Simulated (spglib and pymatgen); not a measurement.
# Zn₂GaCuSe₄: one structure

```yaml
crystal:
  lattice:
    - [-2.85330, 2.85330, 5.68208]
    - [2.85330, -2.85330, 5.68208]
    - [2.85330, 2.85330, -5.68208]
  atoms:
    - { symbol: Zn, position: [0.75000, 0.25000, 0.50000] }
    - { symbol: Zn, position: [0.25000, 0.75000, 0.50000] }
    - { symbol: Ga, position: [0.50000, 0.50000, 0.00000] }
    - { symbol: Cu, position: [0.00000, 0.00000, 0.00000] }
    - { symbol: Se, position: [0.12590, 0.12590, 0.49750] }
    - { symbol: Se, position: [0.87410, 0.37160, 0.00000] }
    - { symbol: Se, position: [0.62840, 0.62840, 0.50250] }
    - { symbol: Se, position: [0.37160, 0.87410, 0.00000] }
```

**Question.** Compute the reciprocal basis b1, b2, b3 (a_i·b_j = 2π δ_ij).

**Answer.** rows in 1/Å:
```
0.0000  1.1010  0.5529
1.1010  0.0000  0.5529
1.1010  1.1010  0.0000
```

Zone volume 1.341 Å⁻³.

**Question.** How many irreducible k-points remain of a Γ-centred 8×8×8 mesh, with time reversal?

**Answer.** 59 of 512.

**Question.** Which high-symmetry points and path would a band plot use?

**Answer.** This is not unique; one that fits is the path of Hinuma et al. (seekpath, lattice type tI2): Γ–X, X–P, P–N, N–Γ, Γ–M, M–S, S_0–Γ, X–R, G–M.

```json
[
 {"point": "Γ", "k1": "0.0000", "k2": "0.0000", "k3": "0.0000"},
 {"point": "X", "k1": "0.0000", "k2": "0.0000", "k3": "0.5000"},
 {"point": "P", "k1": "0.2500", "k2": "0.2500", "k3": "0.2500"},
 {"point": "N", "k1": "0.0000", "k2": "0.5000", "k3": "0.0000"},
 {"point": "M", "k1": "0.5000", "k2": "0.5000", "k3": "-0.5000"},
 {"point": "S", "k1": "0.3130", "k2": "0.6870", "k3": "-0.3130"},
 {"point": "S_0", "k1": "-0.3130", "k2": "0.3130", "k3": "0.3130"},
 {"point": "R", "k1": "-0.1261", "k2": "0.1261", "k3": "0.5000"},
 {"point": "G", "k1": "0.5000", "k2": "0.5000", "k3": "-0.1261"}
]
```

Structure: Materials Project mp-1215542, relaxed with DFT. By spglib and pymatgen, symprec 0.01 Å.
